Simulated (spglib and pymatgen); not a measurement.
## SrCrF₆ in R-3m

Space group R-3m, hexagonal axes (No. 166); a = b = 7.1067 Å, c = 6.8185 Å, α = β = 90.00°, γ = 120.00°

```
atom  site  symmetry       x       y       z
----  ----  --------  ------  ------  ------
Sr      3b       -3m  0.0000  0.0000  0.5000
Cr      3a       -3m  0.0000  0.0000  0.0000
F      18h        .m  0.1188  0.2376  0.1607
```

Question: What layers does a cut along (001) meet, and what is the surface unit cell?

Answer: Surface mesh 7.107 Å × 7.107 Å, angle 120.0°, area 43.74 Å². The stacking repeats (up to a lateral shift) every 2.273 Å. Layers (atoms within 0.1 Å grouped), per mesh:

```json
[
 {"layer": "1", "height (Å)": "0.00", "atoms": "Cr", "gap to next (Å)": "1.14"},
 {"layer": "2", "height (Å)": "1.14", "atoms": "F6 Sr", "gap to next (Å)": "1.14"}
]
```

Structure: Materials Project mp-554332, relaxed with DFT. (spglib and pymatgen; tolerance 0.01 Å.)
